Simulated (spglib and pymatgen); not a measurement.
```cif
data_Ga4La4Si4
_chemical_formula_sum 'La4 Ga4 Si4'
_space_group_name_H-M_alt 'I41md'
_space_group_IT_number 109
_space_group_name_Hall 'I 4bw -2'
_cell_length_a 4.32669
_cell_length_b 4.32669
_cell_length_c 14.36312
_cell_angle_alpha 90.000
_cell_angle_beta 90.000
_cell_angle_gamma 90.000
loop_
_atom_site_label
_atom_site_type_symbol
_atom_site_symmetry_multiplicity
_atom_site_Wyckoff_symbol
_atom_site_fract_x
_atom_site_fract_y
_atom_site_fract_z
_atom_site_occupancy
La1 La 4 a 0.00000 0.00000 0.12465 1
Ga1 Ga 4 a 0.00000 0.00000 0.54172 1
Si1 Si 4 a 0.00000 0.00000 0.70862 1
```

Q: Do the factor-group analysis of the Γ-point phonons.

A: Point group 4mm, 6 atoms in the primitive cell, 18 modes. Γ = 3A1 + 3B1 + 6E. Acoustic: A1 + E. IR active: 2A1 + 5E. Raman active: 2A1 + 3B1 + 5E. Silent: none. (Labels as in phonopy's character tables, standard setting.)

The structure is the DFT-relaxed one (GGA, GGA+U or r2SCAN) of Materials Project entry mp-1222823. Analysis: spglib and pymatgen, 0.01 Å.
